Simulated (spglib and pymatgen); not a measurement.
Space group I4/mcm (No. 140); a = b = 5.801 Å, c = 25.288 Å, α = β = γ = 90.00°

```
atom  site  symmetry       x       y       z
----  ----  --------  ------  ------  ------
K       8f       4..  0.0000  0.0000  0.0712
K       8g      2.mm  0.0000  0.5000  0.1795
Cu      4d      m.mm  0.0000  0.5000  0.0000
Cu      4a       422  0.0000  0.0000  0.2500
F       8f       4..  0.0000  0.0000  0.1743
F       8e     ..2/m  0.2500  0.2500  0.2500
F       8g      2.mm  0.0000  0.5000  0.0769
F       8h      m.2m  0.2685  0.2315  0.0000
```

Task: How many optical modes are there at Γ, of which symmetry, and which show in IR and Raman spectra?

Result: Point group 4/mmm, 28 atoms in the primitive cell, 84 modes. Γ = 5A1g + 4A2g + B1g + 3B2g + 10Eg + 3A1u + 9A2u + 6B1u + B2u + 16Eu. Acoustic: A2u + Eu. IR active: 8A2u + 15Eu. Raman active: 5A1g + B1g + 3B2g + 10Eg. Silent: 4A2g + 3A1u + 6B1u + B2u. (Labels as in phonopy's character tables, standard setting.)

Coordinates from mp-560238 of the Materials Project (computed, not measured). Worked out with spglib and pymatgen to 0.01 Å.
